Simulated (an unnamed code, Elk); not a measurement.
# How far do independent atoms describe Mg3As?

Structure refinements treat a crystal as free atoms side by side. For a made-up structure of Mg3As (cell and positions from a r2SCAN relaxation) the runs below show what the calculated density changes in F(hkl).

Program: Elk 11.2.3 (patched build). Level of theory: DFT, PBE, all-electron APW+lo, Dirac cores, scalar-relativistic bands, static density, no spin. Results are calculated unless marked as measured.

The structure was built from a prototype and need not be the compound's stable phase.

### Step 1. Starting point

It takes space group Pmm2 (No. 25, orthorhombic). The conventional cell has a = 3.096 Å, b = 5.078 Å, c = 5.246 Å, α = 90.00°, β = 90.00°, γ = 90.00°. Nearest to As lie 10 Mg at 3.02 to 3.09 Å and 2 As at 3.10 Å. Mg has 10 Mg at 3.00 to 3.10 Å and 2 As at 3.07 Å nearest. Mg has 8 Mg at 3.00 to 3.11 Å and 4 As at 3.09 Å nearest. Nearest to Mg lie 4 As at 3.02 to 3.07 Å and 8 Mg at 3.10 to 3.11 Å. Farther neighbours are not listed.

### Step 2. Ground state and structure factors

An all-electron density is needed, since X-rays see the cores too. Task 0 finds the density and task 195 Fourier-transforms it; tshift is off so that phases refer to the origin typed.

elk.in

```
tasks
  0
  195

xctype
  20

spinpol
  .false.

rgkmax
  7.0

gmaxvr
  14.0

lmaxo
  7

lmaxapw
  8

swidth
  0.002

tshift
  .false.

ramdisk
  .false.

hmaxvr
  5.5

maxscl
  120

epspot
  1e-06

sppath
  './'

avec
  5.85027983862 0.00000000000 0.00000000000
  0.00000000000 9.59539988128 0.00000000000
  0.00000000000 0.00000000000 9.91378739202

atoms
  2
  'As.in'
  1
  0.5000000000 -0.0000000000 0.1629684240   0.000000 0.000000 0.000000
  'Mg.in'
  3
  0.5000000000 0.5000000000 0.8355226372   0.000000 0.000000 0.000000
  0.0000000000 0.5000000000 0.3252072729   0.000000 0.000000 0.000000
  0.0000000000 -0.0000000000 0.6677016659   0.000000 0.000000 0.000000

ngridk
  7 5 4
```

Started as:

```console
> OMP_NUM_THREADS=4 elk
```

Numbers of over 12 decimals in the logs are rounded to 6 here.

The program printed:

```text
┌─────────────────────────┐
│ Elk code version 11.2.3 │
└─────────────────────────┘

All units are atomic (Hartree, Bohr, etc.)

┌─────────────────────────────────────────────────┐
│ Ground-state run starting from atomic densities │
└─────────────────────────────────────────────────┘

Lattice vectors :
   5.850279839       0.000000000       0.000000000
   0.000000000       9.595399881       0.000000000
   0.000000000       0.000000000       9.913787392

Reciprocal lattice vectors :
   1.073997395       0.000000000       0.000000000
   0.000000000      0.6548122418       0.000000000
   0.000000000       0.000000000      0.6337825352

Unit cell volume      :    556.5181332
Brillouin zone volume :   0.4457181153

Muffin-tin inner radius fraction :   0.1000000000E-01

Nuclei treated as point charges

Species : 1 (As)
 parameters loaded from : As.in
 name : arsenic
 nuclear charge    :   -33.00000000
 electronic charge :    33.00000000
 atomic mass :    136573.7220
 muffin-tin radius :    2.400000000
 number of radial points in muffin-tin :    993
 inner part over the whole radius :   0.9862024899E-02
 number on inner part of muffin-tin    :    702
 approximate nuclear radius :   0.7712558785E-04
 number of mesh points to nuclear radius :    341
 atomic positions (lattice), magnetic fields (Cartesian) :
  1 :   0.50000000  0.00000000  0.16296842    0.00000000  0.00000000  0.00000000

Species : 2 (Mg)
 parameters loaded from : Mg.in
 name : magnesium
 nuclear charge    :   -12.00000000
 electronic charge :    12.00000000
 atomic mass :    44305.30466
 muffin-tin radius :    2.200000000
 number of radial points in muffin-tin :    793
 inner part over the whole radius :   0.9941530515E-02
 number on inner part of muffin-tin    :    552
 approximate nuclear radius :   0.5710277704E-04
 number of mesh points to nuclear radius :    241
 atomic positions (lattice), magnetic fields (Cartesian) :
  1 :   0.50000000  0.50000000  0.83552264    0.00000000  0.00000000  0.00000000
  2 :   0.00000000  0.50000000  0.32520727    0.00000000  0.00000000  0.00000000
  3 :   0.00000000  0.00000000  0.66770167    0.00000000  0.00000000  0.00000000

Total number of atoms per unit cell :    4
Total muffin-tin volume :    191.7125501
 ratio of muffin-tin to unit cell volume :   0.3444857205

Spin treatment :
 spin-unpolarised

Number of Bravais lattice symmetries :    8
Number of crystal symmetries         :    4
Crystal has no inversion symmetry
Complex Hermitian eigensolver will be used

k-point grid :      7     5     4
k-point offset :    0.000000000       0.000000000       0.000000000
k-point set is reduced with full crystal symmetry group
Total number of k-points :       48

Muffin-tin radius times maximum |G+k| :    7.000000000
 using average radius
Maximum |G+k| for APW functions       :    3.111111111
Maximum (1/2)|G+k|²                   :    4.839506173
Maximum |G| for potential and density :    14.00000000
Constant for pseudocharge density :    8
 order of it for each species :   15  15
 order of it for pair densities of each species (exact exchange by exxq0 0: 16) :   11   9
Radial integration step length :    1

G-vector grid sizes :     27    45    45
Number of G-vectors :    25713

Maximum angular momentum used for
 APW functions            :    8
 outer part of muffin-tin :    7
 inner part of muffin-tin :    2

Total nuclear charge    :   -69.00000000
Total core charge       :    24.00000000
Total valence charge    :    45.00000000
Total excess charge     :    0.000000000
Total electronic charge :    69.00000000

Effective Wigner radius, rₛ :    1.244076844

Number of empty states         :     16
Total number of valence states :     39
Total number of core states    :     24

Third-order local-orbitals added for an l without core states : T
Total number of local-orbitals :     53

Exchange-correlation functional :     20     0     0
 Perdew-Burke-Ernzerhof, Phys. Rev. Lett. 77, 3865 (1996)
 gradient requirement :    1
[...]
xc potential                :     -175.69198149266
 exchange                    :     -130.27777117229
 correlation                 :     -2.985680
 electron entropic           :    -0.99124035452373E-03
 total energy                :     -2863.2899236416

Density of states at Fermi energy :    74.36822619
 (states/Hartree/unit cell)

Estimated indirect band gap :   0.1087912749E-02
 from k-point 28 to k-point 14
Estimated direct band gap   :   0.8108482910E-02
 at k-point 10

Charges :
 core                        :    24.00000000
 valence                     :    45.00000000
 interstitial                :    6.187569783
 muffin-tins (core leakage)
  species : 1 (As)
   atom 1                    :    31.39154062     (  0.1416992846E-03)
  species : 2 (Mg)
   atom 1                    :    10.50797104     ( -0.9828258740E-07)
[...]
total in muffin-tins        :    62.81243022
 total calculated charge     :    68.99985904
 total charge                :    69.00000000
 error                       :   0.1409558592E-03

RMS change in Kohn-Sham potential (target) :   0.7013141758     (  0.1000000000E-05)
Absolute change in total energy (target)   :   0.7790166715     (  0.1000000000E-03)

[... loops 3 to 12 left out ...]

┌──────────────────┐
│ Loop number : 13 │
└──────────────────┘

Energies :
 Fermi                       :     0.186885
 sum of occupied eigenvalues :     -1622.4505255955
 electron kinetic            :      2913.6955896262
 core electron kinetic       :      2535.2903721269
 Coulomb                     :     -5642.5618908277
 Coulomb potential           :     -4363.3399213391
 nuclear-nuclear             :     -369.43165148883
 electron-nuclear            :     -6190.0306992249
 Hartree                     :      916.90045988600
 Madelung                    :     -3460.8919301582
 xc potential                :     -172.80619388258
 exchange                    :     -130.25382681737
 correlation                 :     -2.985660
 electron entropic           :    -0.79813632155065E-03
 total energy                :     -2862.1065857760

Density of states at Fermi energy :    58.40767721
 (states/Hartree/unit cell)

Estimated indirect band gap :   0.3648854042E-02
 from k-point 28 to k-point 42
Estimated direct band gap   :   0.1143799660E-01
 at k-point 10

Charges :
 core                        :    24.00000000
 valence                     :    45.00000000
 interstitial                :    6.201724446
 muffin-tins (core leakage)
  species : 1 (As)
[...]
species : 2 (Mg)
[...]
total in muffin-tins        :    62.79827555
 total calculated charge     :    68.99986023
 total charge                :    69.00000000
 error                       :   0.1397737375E-03

RMS change in Kohn-Sham potential (target) :   0.4581247434E-06 (  0.1000000000E-05)
Absolute change in total energy (target)   :   0.8033651511E-04 (  0.1000000000E-03)

Convergence targets achieved

┌──────────────────┐
│ Loop number : 14 │
└──────────────────┘

Energies :
 Fermi                       :     0.186885
 sum of occupied eigenvalues :     -1622.4505155142
 electron kinetic            :      2913.6955966688
 core electron kinetic       :      2535.2903775472
 Coulomb                     :     -5642.5618875179
 Coulomb potential           :     -4363.3399256212
 nuclear-nuclear             :     -369.43165148883
 electron-nuclear            :     -6190.0306881800
 Hartree                     :      916.90045215089
 Madelung                    :     -3460.8919247073
 xc potential                :     -172.80618656177
 exchange                    :     -130.25382668591
 correlation                 :     -2.985660
 electron entropic           :    -0.79813347564547E-03
 total energy                :     -2862.1065752903

Density of states at Fermi energy :    58.40742446
 (states/Hartree/unit cell)

Estimated indirect band gap :   0.3648888926E-02
 from k-point 28 to k-point 42
Estimated direct band gap   :   0.1143805362E-01
 at k-point 10

Charges :
 core                        :    24.00000000
 valence                     :    45.00000000
 interstitial                :    6.201724653
 muffin-tins (core leakage)
  species : 1 (As)
[...]
species : 2 (Mg)
   atom 1                    :    10.50986826     ( -0.9828258873E-07)
   atom 2                    :    10.48360355     ( -0.9828258918E-07)
   atom 3                    :    10.47340042     ( -0.9828258785E-07)
 total in muffin-tins        :    62.79827535
 total calculated charge     :    68.99986023
 total charge                :    69.00000000
 error                       :   0.1397737522E-03

┌──────────────────────────────┐
│ Self-consistent loop stopped │
└──────────────────────────────┘

Warning : core states of species 1 leak from the muffin-tin :   0.1400522947E-03

Wrote STATE.OUT
```

Wall time 29 s (4 threads of Intel Xeon Platinum 8488C (Sapphire Rapids), shared host); peak memory 0.16 GiB; 91 s of CPU time.

SFACRHO.OUT:

```text

h k l indices transformed by vhmat matrix:
   1.000000000       0.000000000       0.000000000    
   0.000000000       1.000000000       0.000000000    
   0.000000000       0.000000000       1.000000000    

      h      k      l  multipl.   |H|            Re(F)            Im(F)           |F|

      0      0      0      1   0.0000000       68.999999      0.62324975E-16   68.999999    
      0      0      1      1  0.63378254       11.348544       17.340574       20.724019    
      0      0     -1      1  0.63378254       11.348544      -17.340574       20.724019    
      0     -1      0      2  0.65481224       20.016859     -0.10895435E-13   20.016859    
      0     -1      1      2  0.91129544       9.7038158       16.016508       18.726788    
      0      1     -1      2  0.91129544       9.7038158      -16.016508       18.726788    
      1      0      0      2   1.0739974      -18.680053      0.46164312E-14   18.680053    
     -1      0      1      2   1.2470568      -26.864199      -15.130494       30.832078    
     -1      0     -1      2   1.2470568      -26.864199       15.130494       30.832078    
     -1      1      0      4   1.2578750      -17.946397     -0.17563731E-14   17.946397    
      0      0      2      1   1.2675651      -26.065993       16.381395       30.786135    
      0      0     -2      1   1.2675651      -26.065993      -16.381395       30.786135    
      0     -2      0      2   1.3096245       52.471208      0.19721309E-13   52.471208    
     -1     -1      1      4   1.4085204      -9.3670921      -44.240785       45.221560    
      1      1     -1      4   1.4085204      -9.3670921       44.240785       45.221560    
      0      1     -2      2   1.4267096      -7.0942057      -44.273319       44.838093    
      0     -1      2      2   1.4267096      -7.0942057       44.273319       44.838093    
      0     -2      1      2   1.4549215       9.5514286       14.662736       17.499303
```

Elk indexes on the primitive cell of elk.in and gives |H| = 4π sin θ/λ in inverse bohr. Below, one row stands for each form hkl of the conventional cell (m members, Friedel mates merged), F is for one primitive cell and the density is static (no thermal factor). Free-atom factors are Waasmaier and Kirfel's, and R is Σm||F|−|F'||/Σm|F|.

```
hkl  m  sin θ/λ (Å⁻¹)  abs F, DFT  neutral atoms   diff.  abs of complex diff.
001  2          0.095      20.724         20.718  +0.006                 0.023
010  2          0.099      20.017         20.044  -0.028                 0.028
011  4          0.137      18.727         18.594  +0.132                 0.133
100  2          0.162      18.680         18.492  +0.188                 0.188
101  4          0.188      30.832         30.806  +0.026                 0.163
110  4          0.189      17.946         17.764  +0.182                 0.182
002  2          0.191      30.786         30.804  -0.018                 0.156
020  2          0.197      52.471         52.684  -0.212                 0.212
111  8          0.212      45.222         45.442  -0.220                 0.230
012  4          0.214      44.838         45.130  -0.292                 0.297
021  4          0.219      17.499         17.517  -0.017                 0.020
102  4          0.250      15.401         15.466  -0.064                 0.064
120  4          0.255      16.151         16.214  -0.063                 0.063
112  8          0.269      16.731         16.811  -0.080                 0.080
121  8          0.272      27.100         27.189  -0.089                 0.092
022  4          0.274      27.106         27.228  -0.122                 0.131
003  2          0.286      15.493         15.600  -0.107                 0.110
030  2          0.295      15.303         15.383  -0.080                 0.080
013  4          0.302      15.336         15.440  -0.104                 0.104
031  4          0.310      14.603         14.687  -0.084                 0.084
122  8          0.318      14.106         14.187  -0.081                 0.081
200  2          0.323      43.453         43.480  -0.028                 0.028
```

### Step 3. The highest occupied states alone

An energy window below the Fermi level keeps the highest occupied states, to see at which angles they scatter; shallow core shells can lie inside it and anion s states outside. No new self-consistency is needed.

Edit elk.in of step 2 so:

```diff
@@ -1,3 +1,2 @@
 tasks
-  0
   195
@@ -40,2 +39,5 @@
 
+wsfac
+  -0.180610 0.486880
+
 sppath
```

Started as:

```console
> OMP_NUM_THREADS=4 elk
```

The program printed:

```text
┌─────────────────────────────────┐
│ Elk code version 11.2.3 started │
└─────────────────────────────────┘

Info(readinput): the functional depends on the density's gradient
 muffin-tin radial points multiplied by    2.00000
 (not where nrmtscf is given)

┌────────────────────┐
│ Current task : 195 │
└────────────────────┘

Info(sfacrho): density structure factors written to SFACRHO.OUT

 Energy window :  -0.1806100000      0.4868800000

┌──────────────────┐
│ Elk code stopped │
└──────────────────┘
```

The job ended after 4.7 s (4 threads; peak memory 0.16 GiB; 5.9 s of CPU time).

States within 10 eV below the Fermi level hold 9.00 electrons; any levels below the window count with the cores. Their amplitudes can exceed the total, where window and core parts have opposite phase:

```
hkl  sin θ/λ (Å⁻¹)  abs F, window  abs F, all
001          0.095          1.104      20.724
010          0.099          1.004      20.017
011          0.137          0.946      18.727
100          0.162          0.830      18.680
101          0.188          0.620      30.832
110          0.189          0.632      17.946
002          0.191          0.556      30.786
020          0.197          0.300      52.471
111          0.212          0.180      45.222
012          0.214          0.156      44.838
```

(Continued in part 2 of 2.)

[Logs are printed without paths, hosts, clocks, repeated set-up lines and the standing remarks that a program may print on its own settings, such as how far it seeks lower states.]

[Hosts, paths, dates, database ids (printed as entryN), source tags and the programs' standing remarks are cut or masked in the printed files.]
